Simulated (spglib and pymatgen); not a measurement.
An unreduced description of a crystal follows.

```cif
data_Cl18In4Ta6
_chemical_formula_sum 'Cl18 In4 Ta6'
_space_group_name_H-M_alt 'P 1'
_space_group_IT_number 1
_cell_length_a 9.62490
_cell_length_b 9.50688
_cell_length_c 10.93762
_cell_angle_alpha 54.883
_cell_angle_beta 117.020
_cell_angle_gamma 105.149
loop_
_space_group_symop_operation_xyz
  'x, y, z'
loop_
_atom_site_label
_atom_site_type_symbol
_atom_site_fract_x
_atom_site_fract_y
_atom_site_fract_z
_atom_site_occupancy
Cl1 Cl 0.87378 0.69767 0.03868 1
Cl2 Cl 0.86278 0.91827 0.65248 1
Cl3 Cl 0.17068 0.14067 0.58168 1
Cl4 Cl 0.54978 0.36287 0.67498 1
Cl5 Cl 0.57688 0.14067 0.05268 1
Cl6 Cl 0.19778 0.36287 0.73718 1
Cl7 Cl 0.88478 0.36307 0.98188 1
Cl8 Cl 0.54968 0.56507 0.31068 1
Cl9 Cl 0.19788 0.56507 0.89928 1
Cl10 Cl 0.86278 0.36307 0.43008 1
Cl11 Cl 0.19788 0.71627 0.32368 1
Cl12 Cl 0.19778 0.91847 0.95938 1
Cl13 Cl 0.54978 0.91847 0.89718 1
Cl14 Cl 0.20918 0.14067 0.12808 1
Cl15 Cl 0.53838 0.14067 0.50628 1
Cl16 Cl 0.88478 0.91827 0.20428 1
Cl17 Cl 0.54968 0.71627 0.73508 1
Cl18 Cl 0.87378 0.58367 0.59568 1
In1 In 0.53528 0.44587 0.05458 1
In2 In 0.21228 0.44587 0.27458 1
In3 In 0.53528 0.83547 0.35978 1
In4 In 0.21228 0.83547 0.57978 1
Ta1 Ta 0.00518 0.14067 0.71388 1
Ta2 Ta 0.73358 0.95607 0.78118 1
Ta3 Ta 0.73358 0.32527 0.59658 1
Ta4 Ta 0.01398 0.95607 0.03778 1
Ta5 Ta 0.01398 0.32527 0.85318 1
Ta6 Ta 0.74238 0.14067 0.92048 1
```

Question: Determine the space group and list the independent atoms.

Answer: Monoclinic, point group 2/m, Pearson symbol mS56; the primitive cell holds 28 atoms. Sites, in one of the equivalent choices of origin:

Space group C2/m (No. 12); a = 10.938 Å, b = 15.553 Å, c = 9.625 Å, α = 90.00°, β = 117.02°, γ = 90.00°

```
atom  site  symmetry       x       y       z
----  ----  --------  ------  ------  ------
Ta      8j         1  0.1283  0.0923  0.1402
Ta      4i         m  0.1033  0.0000  0.8686
In      8j         1  0.1100  0.3474  0.3385
Cl      8j         1  0.2943  0.2122  0.3241
Cl      4i         m  0.3109  0.0000  0.3354
Cl      4i         m  0.2355  0.0000  0.7031
Cl      8j         1  0.0311  0.1111  0.3240
Cl      8j         1  0.2759  0.1112  0.0110
Cl      4g         2  0.0000  0.2215  0.0000
```

The structure is the DFT-relaxed one (GGA, GGA+U or r2SCAN) of Materials Project entry mp-662572. By spglib and pymatgen, symprec 0.01 Å.
